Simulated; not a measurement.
# YAlB in the AlB2 type: Migdal–Eliashberg transition temperature

Wanted: λ, ω_log and Tc of YAlB in the AlB2 type. The cell shown first is a relaxed one, from steps not shown here.

Method: DFT PBE, scalar-relativistic, plane waves, PAW.

The structure was built from a prototype and need not be the compound's stable phase.

## Step 1: The cell after earlier relaxation steps

Symmetry: P-6m2, No. 187, hexagonal system. The conventional cell has a = 3.776 Å, b = 3.776 Å, c = 4.074 Å, α = 90.00°, β = 90.00°, γ = 120.00°. Nearest to Y lie 6 B at 2.98 Å and 6 Al at 2.98 Å. Nearest to B lie 3 Al at 2.18 Å and 6 Y at 2.98 Å. Nearest to Al lie 3 B at 2.18 Å and 6 Y at 2.98 Å. Farther neighbours are not listed.

## Step 2: Resistivity: q 3×3×2, k 6×6×6, scattering 12×12×8

The run that gives the couplings also evaluates McMillan's and Allen and Dynes's formulas and, where asked, the Eliashberg equations, over a range of μ*.

input.yaml

```yaml
crystal:
  lattice:
    - [3.7761900786, 0.0, 0.0]
    - [-1.8880950393, 3.2702765376, 0.0]
    - [0.0, 0.0, 4.0736497514]
  atoms:
    - { symbol: "Y", position: [0.0, 0.0, 0.0] }
    - { symbol: B, position: [0.3333333333, 0.6666666667, 0.5] }
    - { symbol: Al, position: [0.6666666667, 0.3333333333, 0.5] }
kpoints:
  mp_grid: { grid: [6, 6, 6] }
hamiltonian:
  xc: pbe
scf:
  occupations: { method: methfessel_paxton, width: 0.2 }
output:
  eigenvalues: true
phonons:
  method: dfpt
  qmesh: [3, 3, 2]
  temperatures: { t_max: 1000, t_step: 50 }
  qpath:
    path:
      - [[0.0, 0.0, 0.0], [0.5, 0.0, 0.0], [0.33333333, 0.33333333, 0.0], [0.0, 0.0, 0.0], [0.0, 0.0, 0.5], [0.5, 0.0, 0.5], [0.33333333, 0.33333333, 0.5], [0.0, 0.0, 0.5]]
      - [[0.5, 0.0, 0.5], [0.5, 0.0, 0.0]]
      - [[0.33333333, 0.33333333, 0.5], [0.33333333, 0.33333333, 0.0]]
    npoints: 10
  electrical_resistivity:
    mesh: [12, 12, 8]
    temperatures: [20.0, 50.0, 77.0, 100.0, 150.0, 200.0, 300.0, 400.0, 600.0, 800.0]
  superconductivity: { mesh: [12, 12, 8] }
```

Run with:

```sh
$ dft run input.yaml --threads 4 --pin off --max-ram 10240MiB --backend cpu --events-out ev --progress --plain --runs-dir out
```

Numbers of over 12 decimals in the logs are rounded to 6 here.

The program printed:

```text
Engine: dft, aarch64-unknown-linux-gnu
Pseudopotentials: kind: paw
Pseudopotential: Y, paw, valence charge 11, recommended cutoff 420 eV (normal), Y.paw
Pseudopotential: B, paw, valence charge 3, recommended cutoff 420 eV (normal), B.paw
Pseudopotential: Al, paw, valence charge 3, recommended cutoff 420 eV (normal), Al.paw
Functional definition: PBE
  parameter kappa = 0.804
  parameter beta = 0.066725
  exchange = pbe_x(kappa = kappa, mu = beta*pi^2/3)
  correlation = pbe_c(beta = beta)
Crystal: 3 atoms, lattice volume = 50.306 Å³
Basis set: ecut = 420 eV, 985 PW (Γ), exchange–correlation on 54×54×60 points (8 copies of the dense FFT grid, shifted against one another)
Bands: 13, of which v1, the nominal top of the filled ones, is band 9 counted from 1 (8 counted from 0)
Symmetry: 12 space group operations
k-points: 28 of 216 (time reversal used)
Non-local potential: Y, projectors of the file, l = 0: 3, l = 1: 2, l = 2: 2, l = 3: 1
Non-local potential: B, projectors of the file, l = 0: 2, l = 1: 2, l = 2: 1
Non-local potential: Al, projectors of the file, l = 0: 2, l = 1: 2, l = 2: 1
PAW form: soft (Blöchl's): semilocal exchange-correlation on the pseudo side does not see the compensation charge
PAW one-centre angular grid: Y, 590 points (default); XC on 64 Gauss nodes
PAW one-centre angular grid: B, 110 points (default); XC on 64 Gauss nodes
PAW one-centre angular grid: Al, 110 points (default); XC on 64 Gauss nodes
Initial density: superposition of atomic densities (neutral atoms: chi_scale 0, normalization atom), corrected by the library's trained network
Initial wavefunctions: pseudopotential atomic-orbital guess
Functional: x = pbe(κ = 0.804, μ = 0.219515), c = pbe(β = 0.066725)
SCF iter   1: F=—  HF=-4543.274159 eV  |F-HF|=—  |Δ(HF+E_count)|=         —  Δρ=2.34e-3  dr2=4.90e-3  ethr=1.77e-3  ⟨swp⟩=5.1  Hψ=1941  notcnv=0
preconditioner: auto → none  [insulator: Δε(μ)=0.148 eV  Ē_g=6.806 eV  σ=0.200 eV  W_gap=0.57  n_scr=8 (ndim 8)  ℏωp=15.7 eV  f_vac=0.000  D(μ)=1.07/eV (n_scr^D=8)  ε∞_Penn≈6.3]
SCF iter   2: F=—  HF=-4543.272703 eV  |F-HF|=—  |Δ(HF+E_count)|=   1.46e-3  S|Δr|=    0.00e0  Δρ=8.77e-4  dr2=2.76e-4  ethr=2.88e-5  ⟨swp⟩=2.4  Hψ=787  notcnv=0
SCF iter   3: F=—  HF=-4543.272765 eV  |F-HF|=—  |Δ(HF+E_count)|=   6.21e-5  S|Δr|=    0.00e0  Δρ=2.95e-4  dr2=2.54e-5  ethr=1.62e-6  ⟨swp⟩=2.0  Hψ=456  notcnv=0
SCF iter   4: F=—  HF=-4543.272782 eV  |F-HF|=—  |Δ(HF+E_count)|=   1.72e-5  S|Δr|=    0.00e0  Δρ=2.36e-5  dr2=1.40e-7  ethr=1.49e-7  ⟨swp⟩=2.3  Hψ=576  notcnv=0
SCF iter   5: F=—  HF=-4543.272783 eV  |F-HF|=—  |Δ(HF+E_count)|=   1.80e-7  S|Δr|=    0.00e0  Δρ=5.87e-6  dr2=5.83e-9  ethr=8.23e-10  ⟨swp⟩=3.0  Hψ=617  notcnv=0
SCF iter   6: F=—  HF=-4543.272783 eV  |F-HF|=—  |Δ(HF+E_count)|=   5.37e-9  S|Δr|=    0.00e0  Δρ=8.24e-7  dr2=1.36e-10  ethr=3.43e-11  ⟨swp⟩=2.4  Hψ=531  notcnv=0
SCF iter   7: F=-4543.272783 eV  HF=-4543.272783 eV  |F-HF|=0.00e0  |Δ(HF+E_count)|=  1.38e-10  S|Δr|=    0.00e0  Δρ=6.86e-8  dr2=1.24e-12  ethr=1.00e-12  ⟨swp⟩=5.4  Hψ=1464  notcnv=0
SCF 1 converged in 7 iterations: F = -4543.272783 eV  dr2 = 1.24e-12
  greatest PAW one-centre occupation: 0.993 electrons in one spin orbital (limit 2), on the Y atom at site 0 (counted from 0), in its partial waves of l = 0
phonons: the bands overlap, so this run is a metal and interpolates without the dipole-dipole term. If the crystal is really an insulator or semiconductor, its LO-TO splitting is missing
NSCF: frozen V_eff on 28 k-points
NSCF: frozen V_eff on 52 k-points
DFPT response loops at q = (0, 0, 0) (fractional): preconditioner auto → Kerker (q_TF=auto, 2.277 Å⁻¹) (partly filled bands, converged f_vac=0.000); β = 1.00, the filter's whole step (`scf.mixing.beta` (0.50) is not read by the response loops under this deck's `scf.mixing.preconditioner`; to damp them name `kerker` or `kerker_dos`, under which they read `scf.mixing.beta`, and type it under 1.00, their step now; both keys bind the ground state too); Broyden in place of MSR1
NSCF: frozen V_eff on 104 k-points
DFPT response loops at q = (0, 0, -0.5) (fractional): mixed as the last ones told, above
NSCF: frozen V_eff on 168 k-points
DFPT response loops at q = (0, 0.333333, 0) (fractional): mixed as the last ones told, above
NSCF: frozen V_eff on 168 k-points
DFPT response loops at q = (0, 0.333333, -0.5) (fractional): mixed as the last ones told, above
NSCF: frozen V_eff on 168 k-points
DFPT response loops at q = (0.333333, 0.333333, 0) (fractional): mixed as the last ones told, above
NSCF: frozen V_eff on 168 k-points
DFPT response loops at q = (0.333333, 0.333333, -0.5) (fractional): mixed as the last ones told, above
SCF iter   1: F=—  HF=-4543.274159 eV  |F-HF|=—  |Δ(HF+E_count)|=         —  Δρ=2.34e-3  dr2=4.90e-3  ethr=1.77e-3  ⟨swp⟩=5.1  Hψ=1941  notcnv=0
SCF iter   2: F=—  HF=-4543.272703 eV  |F-HF|=—  |Δ(HF+E_count)|=   1.46e-3  S|Δr|=    0.00e0  Δρ=8.77e-4  dr2=2.76e-4  ethr=2.88e-5  ⟨swp⟩=2.4  Hψ=787  notcnv=0
SCF iter   3: F=—  HF=-4543.272765 eV  |F-HF|=—  |Δ(HF+E_count)|=   6.21e-5  S|Δr|=    0.00e0  Δρ=2.95e-4  dr2=2.54e-5  ethr=1.62e-6  ⟨swp⟩=2.0  Hψ=456  notcnv=0
SCF iter   4: F=—  HF=-4543.272782 eV  |F-HF|=—  |Δ(HF+E_count)|=   1.72e-5  S|Δr|=    0.00e0  Δρ=2.36e-5  dr2=1.40e-7  ethr=1.49e-7  ⟨swp⟩=2.3  Hψ=576  notcnv=0
SCF iter   5: F=—  HF=-4543.272783 eV  |F-HF|=—  |Δ(HF+E_count)|=   1.80e-7  S|Δr|=    0.00e0  Δρ=5.87e-6  dr2=5.83e-9  ethr=8.23e-10  ⟨swp⟩=3.0  Hψ=617  notcnv=0
SCF iter   6: F=—  HF=-4543.272783 eV  |F-HF|=—  |Δ(HF+E_count)|=   5.37e-9  S|Δr|=    0.00e0  Δρ=8.24e-7  dr2=1.36e-10  ethr=3.43e-11  ⟨swp⟩=2.4  Hψ=531  notcnv=0
SCF iter   7: F=-4543.272783 eV  HF=-4543.272783 eV  |F-HF|=9.09e-13  |Δ(HF+E_count)|=  1.35e-10  S|Δr|=    0.00e0  Δρ=6.81e-8  dr2=1.23e-12  ethr=1.00e-12  ⟨swp⟩=3.0  Hψ=867  notcnv=0
SCF 2 converged in 7 iterations: F = -4543.272783 eV  dr2 = 1.23e-12
NSCF: frozen V_eff on 28 k-points
NSCF: frozen V_eff on 95 k-points
[...]
SCF converged after 7 iterations
Stability not checked: this state was not tested for a lower state beside it, because cold or Methfessel-Paxton smearing, or corrected tetrahedra, fill the levels in a way that the test cannot read (fill_not_monotonic; see scf.lower_state_search)
Free energy (F): -4543.272783 eV
Harris-Foulkes:  -4543.272783 eV  (|F-HF|=0.00e0)
Internal energy: -4543.274345 eV  (E = F + TS)
E sigma→0 (E₀):  -4543.273173 eV
Entropy (-TS):   0.001562 eV (0.521 meV/atom)
Fermi energy:    9.494676 eV
--- Per-component energies (eV) ---
  E_band       = -82.531881
  E_kinetic    = 375.118141
[...]
150.00      1.0380e1              no      8.7466e0      8.7466e0      1.3648e1        1.0852e1          9.7680e0
    200.00      1.5943e1              no      1.3420e1      1.3420e1      2.0987e1        1.6336e1          1.5047e1
    300.00      2.6862e1              no      2.2705e1      2.2705e1      3.5176e1        2.7172e1          2.5423e1
    400.00      3.7504e1              no      3.1831e1      3.1831e1      4.8851e1        3.7802e1          3.5535e1
    600.00      5.8431e1              no      4.9903e1      4.9903e1      7.5485e1        5.8783e1          5.5400e1
    800.00      7.9285e1              no      6.8071e1      6.8071e1      1.0171e2        7.9740e1          7.5179e1
  mean free path at 20 K (of a tensor a third of its trace): 24592 nm by what each carries, 19337 by the Fermi surface alone
  Hall coefficient in a weak field at 20 K (a third of the trace): 5.334e-11 m³/C (how far it moves between the two finest meshes is not known); by each state's relaxation time: 5.816e-11 m³/C; by a constant relaxation time: 6.594e-11 m³/C
  mean free path at 50 K (of a tensor a third of its trace): 236 nm by what each carries, 197 by the Fermi surface alone
  Hall coefficient in a weak field at 50 K (a third of the trace): 3.542e-11 m³/C (how far it moves between the two finest meshes is not known); by each state's relaxation time: 3.515e-11 m³/C; by a constant relaxation time: 6.616e-11 m³/C
  mean free path at 77 K (of a tensor a third of its trace): 63.1 nm by what each carries, 55.5 by the Fermi surface alone
  Hall coefficient in a weak field at 77 K (a third of the trace): 4.105e-11 m³/C (how far it moves between the two finest meshes is not known); by each state's relaxation time: 4.029e-11 m³/C; by a constant relaxation time: 6.647e-11 m³/C
  mean free path at 100 K (of a tensor a third of its trace): 34.1 nm by what each carries, 30.8 by the Fermi surface alone
  Hall coefficient in a weak field at 100 K (a third of the trace): 4.511e-11 m³/C (how far it moves between the two finest meshes is not known); by each state's relaxation time: 4.372e-11 m³/C; by a constant relaxation time: 6.687e-11 m³/C
  mean free path at 150 K (of a tensor a third of its trace): 15.8 nm by what each carries, 14.7 by the Fermi surface alone
  Hall coefficient in a weak field at 150 K (a third of the trace): 4.848e-11 m³/C (how far it moves between the two finest meshes is not known); by each state's relaxation time: 4.749e-11 m³/C; by a constant relaxation time: 6.796e-11 m³/C
  mean free path at 200 K (of a tensor a third of its trace): 10.2 nm by what each carries, 9.60 by the Fermi surface alone
  Hall coefficient in a weak field at 200 K (a third of the trace): 4.987e-11 m³/C (how far it moves between the two finest meshes is not known); by each state's relaxation time: 4.935e-11 m³/C; by a constant relaxation time: 6.908e-11 m³/C
  mean free path at 300 K (of a tensor a third of its trace): 5.95 nm by what each carries, 5.69 by the Fermi surface alone
  Hall coefficient in a weak field at 300 K (a third of the trace): 5.175e-11 m³/C (how far it moves between the two finest meshes is not known); by each state's relaxation time: 5.157e-11 m³/C; by a constant relaxation time: 7.119e-11 m³/C
  mean free path at 400 K (of a tensor a third of its trace): 4.24 nm by what each carries, 4.07 by the Fermi surface alone
  Hall coefficient in a weak field at 400 K (a third of the trace): 5.343e-11 m³/C (how far it moves between the two finest meshes is not known); by each state's relaxation time: 5.332e-11 m³/C; by a constant relaxation time: 7.334e-11 m³/C
  mean free path at 600 K (of a tensor a third of its trace): 2.72 nm by what each carries, 2.61 by the Fermi surface alone
  Hall coefficient in a weak field at 600 K (a third of the trace): 5.779e-11 m³/C (how far it moves between the two finest meshes is not known); by each state's relaxation time: 5.760e-11 m³/C; by a constant relaxation time: 7.856e-11 m³/C
  mean free path at 800 K (of a tensor a third of its trace): 2.01 nm by what each carries, 1.92 by the Fermi surface alone
  Hall coefficient in a weak field at 800 K (a third of the trace): 6.426e-11 m³/C (how far it moves between the two finest meshes is not known); by each state's relaxation time: 6.383e-11 m³/C; by a constant relaxation time: 8.532e-11 m³/C
  the resistivity times a path that all electrons share, by the Fermi surface of the deck's mesh alone (a third of the trace): 1.501e-15 Ω·m²
  not converged in the mesh (λ; λ_tr; the resistivity at 20 K by 7.38 %; the resistivity at 50 K by 29.57 %; the resistivity at 77 K by 37.98 %; the resistivity at 100 K by 40.46 %; the resistivity at 150 K by 41.81 %; the resistivity at 200 K by 41.80 %; the resistivity at 300 K by 41.12 %; the resistivity at 400 K by 40.38 %; the resistivity at 600 K by 40.04 %; the resistivity at 800 K by 43.13 %): between neighbo [...]
  vibrations of 18 cells: unjudged by the run; compare a larger repeat
  the changes of the potential over all sites missed a rigid shift's by 0.00 % (the site terms' by 0.00 %)
  at the force constants' own smearing the fine mesh and the k-points of their solves give squared frequencies that differ by 24.1 % of the larger at the most, at (0, 0, 0)
--- Superconductivity: potentials and phonons of a 3×3×2 supercell ---
           mesh         λ    ħω_log (meV)  μ* declared at (meV)
        12×12×8    0.4338          23.368               30.290
          6×6×4    0.3688          23.636               30.540
  λ by the species' shares of the modes' patterns: Y 0.1940, B 0.1318, Al 0.1080
  with the Fermi level up to 72.5 meV (the hardest mode) off, states and modes as they are: density of states 0.5905 to 0.5978 /eV of one spin and cell, λ 0.4324 to 0.4467
  transition temperature on the deck's mesh (K), isotropic and anisotropic, restricted to the Fermi surface (FSR) and over the full bandwidth (FBW), and the last with the density of states resolved in a narrower window:
        μ*   McMillan   Allen–Dynes      iso. FSR      iso. FBW    aniso. FSR    aniso. FBW  narrow window
      0.08      2.543         2.596         2.330         2.329         2.400         2.403          2.403
      0.10      1.755         1.788         1.565         1.565         1.627         1.629          1.629
      0.12      1.132         1.152         0.990         0.990         1.042         1.044          1.044
      0.13      0.882         0.896         0.766         0.766         0.813         0.814          0.814
      0.14      0.670         0.681         0.580         0.581         0.622         0.623          0.623
      0.16      0.353         0.358         0.309         0.310         0.340         0.341          0.341
      0.20      0.057         0.058    none_found    none_found    none_found    none_found     none_found
  none_found: no transition down to 0.1 K
  isotope coefficients −∂ln Tc/∂ln M under μ* = 0.13, the force constants as they are, of the isotropic transitions restricted to the Fermi surface and over the full bandwidth: Y 0.227 and 0.227, B 0.034 and 0.034, Al 0.013 and 0.013
  gaps at the Fermi level over the full bandwidth under μ* = 0.1, 0.407 K: 0.193 to 0.351 meV
  gaps at the Fermi level over the full bandwidth under μ* = 0.13, 0.204 K: 0.091 to 0.183 meV
  gaps at the Fermi level over the full bandwidth under μ* = 0.16, 0.085 K: 0.036 to 0.081 meV
  not converged in the mesh (λ, the transition temperature): between neighbouring meshes, the two finest first, λ moves by 14.99 % and the anisotropic transition temperature over the full bandwidth at μ* = 0.13 by 67.34 %; converged means that the two finest part by at most 2.00 % and 5.00 %
  vibrations of 18 cells: unjudged by the run; compare a larger repeat
  the changes of the potential over all sites missed a rigid shift's by 0.00 % (the site terms' by 0.00 %)
  at the force constants' own smearing the fine mesh and the k-points of their solves give squared frequencies that differ by 24.1 % of the larger at the most, at (0, 0, 0)
```

The job ended after 3.5 min (4 threads of Arm Neoverse V1, shared host; peak memory 2.6 GiB).

Reading the cycles: dr2 is the Hartree energy of the density residual (eV), the measure of convergence; HF is the Harris–Foulkes estimate of the energy, which meets the free energy F at convergence.

This step gave:

* volume per atom: 16.77 Å³
* metallic on mesh: yes
* gap on the k-mesh: 0 eV
* zero point energy: 0.1626 eV/cell
* share of imaginary modes in the plain interpolation between solved wavevectors: 0
* highest frequency, solved or plainly interpolated: 585 cm⁻¹
* Debye temperature (second moment): 617 K
* resistivity at 300 K: 26.86 μΩ cm, mean of the axes
* coupling constant λ: 0.4338
* density of states at the Fermi level: 0.5925 states/eV a spin and cell
* log mean phonon energy ħω_log: 23.37 meV
* transport coupling constant λ_tr: 0.4334, 0.4334, 0.5122 (xx, yy, zz)
* Drude plasma energy: 4.548, 4.548, 3.963 eV (xx, yy, zz)
* resistivity times mean free path: 13.65, 13.65, 17.73 × 10⁻¹⁶ Ω m² (xx, yy, zz)
* second-moment phonon energy ħω₂: 30.29 meV

An empty cell: under 1 mK by a formula, or no transition down to the floor of the Eliashberg search. Transition temperatures:

```csv
μ*,McMillan Tc (K),Allen–Dynes Tc (K),isotropic Fermi-surface Tc (K),isotropic full bandwidth Tc (K),anisotropic Fermi-surface Tc (K),anisotropic full bandwidth Tc (K),anisotropic narrow window Tc (K)
0.08,2.54,2.6,2.33,2.33,2.4,2.4,2.4
0.1,1.75,1.79,1.57,1.56,1.63,1.63,1.63
0.12,1.13,1.15,0.99,0.99,1.04,1.04,1.04
0.13,0.882,0.896,0.766,0.766,0.813,0.814,0.814
0.14,0.67,0.681,0.58,0.581,0.622,0.623,0.623
0.16,0.353,0.358,0.309,0.31,0.34,0.341,0.341
0.2,0.0572,0.0579,-,-,-,-,-
```

[end of part 1 of 2]

[Logs are printed without paths, hosts, clocks, repeated set-up lines and the standing remarks that a program may print on its own settings, such as how far it seeks lower states.]

[Hosts, paths, dates, database ids (printed as entryN), source tags and the programs' standing remarks are cut or masked in the printed files.]
